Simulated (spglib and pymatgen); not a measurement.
Space group Cmcm (No. 63); a = 3.9982 Å, b = 16.3692 Å, c = 3.9419 Å, α = β = γ = 90.00°

```json
[
 {"atom": "Y", "site": "4c", "symmetry": "m2m", "x": "0.0000", "y": "0.3940", "z": "0.2500"},
 {"atom": "Si", "site": "4c", "symmetry": "m2m", "x": "0.0000", "y": "0.0406", "z": "0.2500"},
 {"atom": "Si", "site": "4c", "symmetry": "m2m", "x": "0.0000", "y": "0.2501", "z": "0.7500"},
 {"atom": "Ni", "site": "4c", "symmetry": "m2m", "x": "0.0000", "y": "0.1781", "z": "0.2500"}
]
```

Problem. Do the factor-group analysis of the Γ-point phonons.

Solution. Point group mmm, 8 atoms in the primitive cell, 24 modes. Γ = 4Ag + 4B1g + 4B3g + 4B1u + 4B2u + 4B3u. Acoustic: B1u + B2u + B3u. IR active: 3B1u + 3B2u + 3B3u. Raman active: 4Ag + 4B1g + 4B3g. Silent: none. (Labels as in phonopy's character tables, standard setting.)

The structure is the DFT-relaxed one (GGA, GGA+U or r2SCAN) of Materials Project entry mp-1206088. By spglib and pymatgen, symprec 0.01 Å.
